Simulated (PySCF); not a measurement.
Al(H)(Me)2(MeCN), C₄H₁₀AlN, singlet, GFN2-xTB optimised geometry.

```
16

Al     0.10    -0.03     0.00
H      1.67    -0.03     0.00
C     -0.80     1.75     0.00
H     -0.10     2.56    -0.22
H     -1.26     2.00     0.97
H     -1.61     1.84    -0.74
C     -0.75    -1.70     0.74
H     -1.03    -1.57     1.79
H     -0.08    -2.56     0.71
H     -1.67    -2.01     0.22
C      1.04    -1.94    -3.90
C      0.50    -1.19    -2.81
N      0.06    -0.58    -1.95
H      0.94    -1.37    -4.82
H      0.50    -2.88    -3.99
H      2.09    -2.14    -3.70
```

Density from PBE0/def2-TZVP (PySCF 2.14.0) at that geometry.

Minimum of the electron density along straight lines between bonded atoms, close to the bond critical point (lines longer than 1.1 times the sum of covalent radii, or with two minima, are not listed):

```
bond     length / Å  ρ at the minimum / e bohr⁻³  ∇²ρ there / e bohr⁻⁵  position (fraction from the first atom)
-------  ----------  ---------------------------  --------------------  ---------------------------------------
Al1–H2        1.573                        0.082                  0.23                                     0.51
Al1–C3        1.997                        0.080                  0.24                                     0.40
C3–H4         1.096                        0.266                 -0.86                                     0.63
C3–H5         1.096                        0.266                 -0.86                                     0.63
C3–H6         1.097                        0.265                 -0.85                                     0.63
Al1–C7        2.006                        0.078                  0.23                                     0.40
C7–H8         1.096                        0.266                 -0.86                                     0.63
C7–H9         1.097                        0.265                 -0.86                                     0.63
C7–H10        1.096                        0.265                 -0.86                                     0.63
C11–C12       1.426                        0.284                 -0.82                                     0.44
Al1–N13       2.020                        0.048                  0.27                                     0.41
C12–N13       1.146                        0.495                 -0.06                                     0.35
C11–H14       1.090                        0.278                 -0.96                                     0.65
C11–H15       1.090                        0.278                 -0.97                                     0.65
C11–H16       1.090                        0.278                 -0.96                                     0.65
```
